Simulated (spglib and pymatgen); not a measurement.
## LuCuS$_{2}$ in P3m1

Space group P3m1 (No. 156); a = 3.830 Å, b = 3.830 Å, c = 6.066 Å, α = 90.00°, β = 90.00°, γ = 120.00°

```json
[
 {"atom": "Lu", "site": "1b", "symmetry": "3m.", "x": "0.3333", "y": "0.6667", "z": "0.0029"},
 {"atom": "Cu", "site": "1c", "symmetry": "3m.", "x": "0.6667", "y": "0.3333", "z": "0.3977"},
 {"atom": "S", "site": "1c", "symmetry": "3m.", "x": "0.6667", "y": "0.3333", "z": "0.7734"},
 {"atom": "S", "site": "1a", "symmetry": "3m.", "x": "0.0000", "y": "0.0000", "z": "0.2690"}
]
```

In a 2×2×2 supercell of the conventional cell, repeated periodically, the S atom at (0.0000, 0.0000, 0.2690) of the first cell is replaced by Sc; no atom relaxes.

What space group results, and how do the sites split?

Trigonal, point group 3m (order 6, from 6), Pearson symbol hP32. (No energy is implied.) Sites in one of the equivalent settings:

Space group P3m1 (No. 156); a = 7.660 Å, b = 7.660 Å, c = 12.132 Å, α = 90.00°, β = 90.00°, γ = 120.00°

```
atom  site  symmetry       x       y       z
----  ----  --------  ------  ------  ------
Lu      3d       .m.  0.1667  0.3333  0.0014
Lu      3d       .m.  0.1667  0.3333  0.5014
Lu      1c       3m.  0.6667  0.3333  0.0014
Lu      1c       3m.  0.6667  0.3333  0.5014
Cu      3d       .m.  0.3333  0.1667  0.1988
Cu      3d       .m.  0.3333  0.1667  0.6988
Cu      1b       3m.  0.3333  0.6667  0.1988
Cu      1b       3m.  0.3333  0.6667  0.6988
S       3d       .m.  0.3333  0.1667  0.3867
S       3d       .m.  0.3333  0.1667  0.8867
S       1b       3m.  0.3333  0.6667  0.3867
S       1b       3m.  0.3333  0.6667  0.8867
Sc      1a       3m.  0.0000  0.0000  0.1345
S       1a       3m.  0.0000  0.0000  0.6345
S       3d       .m.  0.5000  0.5000  0.1345
S       3d       .m.  0.5000  0.5000  0.6345
```

Structure: Materials Project mp-1001780, relaxed with DFT. (spglib and pymatgen; tolerance 0.01 Å.)
